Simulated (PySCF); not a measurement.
Gas-phase reaction: InBr₃ + BrF → InF + 2 Br₂

Computed with PySCF (xtb for GFN2) and rigid-rotor harmonic-oscillator thermochemistry at 1 bar. † marks an energy on the PBE0/def2-TZVP geometry and frequencies; other levels use their own. MP2 freezes the core. All species are closed-shell singlets. B3LYP is the form with VWN-RPA correlation. In: scalar-relativistic def2 core potential, no spin-orbit coupling. Br: all electrons, no relativistic terms. MP2 isn't extrapolated to the basis-set limit; its ΔH°(298 K) is 225.0 kJ in def2-SVP and 189.1 kJ in def2-TZVPP. The harmonic model lacks anharmonicity and excited electronic states, which grow with temperature; levels with a mode under 35 cm⁻¹ are left out. Soft modes under 120 cm⁻¹ make the harmonic entropy rough for InBr₃.

ΔH° and ΔS° at 298 K: B3LYP/def2-TZVP† 134 kJ, 123 J/K; GFN2-xTB -1 kJ, 118 J/K; M06-2X/def2-TZVP† 189 kJ, 123 J/K; MP2/def2-SVP† 225 kJ, 123 J/K; PBE/def2-SVP 150 kJ, 121 J/K.

Question: With the heat capacities included, give log10 K (1 bar) at 800, 1000, 1200, 1800, 2500 K from B3LYP/def2-TZVP†, GFN2-xTB, M06-2X/def2-TZVP†, MP2/def2-SVP†, PBE/def2-SVP.

Answer: 
| T (K) | B3LYP/def2-TZVP† | GFN2-xTB | M06-2X/def2-TZVP† | MP2/def2-SVP† | PBE/def2-SVP |
|---|---|---|---|---|---|
| 800 | -2.4 | 6.1 | -6.1 | -8.4 | -3.6 |
| 1000 | -0.8 | 6.0 | -3.7 | -5.5 | -1.7 |
| 1200 | 0.4 | 6.0 | -2.1 | -3.6 | -0.4 |
| 1800 | 2.2 | 5.8 | 0.5 | -0.5 | 1.6 |
| 2500 | 3.1 | 5.7 | 2.0 | 1.2 | 2.7 |
